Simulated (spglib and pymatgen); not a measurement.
## ErMgTl in P-62m

Space group P-62m (No. 189); a = b = 7.450 Å, c = 4.604 Å, α = β = 90.00°, γ = 120.00°

```
atom  site  symmetry       x       y       z
----  ----  --------  ------  ------  ------
Er      3f       m2m  0.0000  0.5684  0.0000
Mg      3g       m2m  0.7569  0.7569  0.5000
Tl      2d      -6..  0.3333  0.6667  0.5000
Tl      1a      -62m  0.0000  0.0000  0.0000
```

Task: What layers does a cut along (001) meet, and what is the surface unit cell?

Result: Surface mesh 7.450 Å × 7.450 Å, angle 120.0°, area 48.07 Å². The stacking repeats (up to a lateral shift) every 4.604 Å. Layers (atoms within 0.1 Å grouped), per mesh:

| layer | height (Å) | atoms | gap to next (Å) |
|---|---|---|---|
| 1 | 0.00 | Mg3 Tl2 | 2.30 |
| 2 | 2.30 | Er3 Tl | 2.30 |

Structure: Materials Project mp-1205770, relaxed with DFT. Worked out with spglib and pymatgen to 0.01 Å.
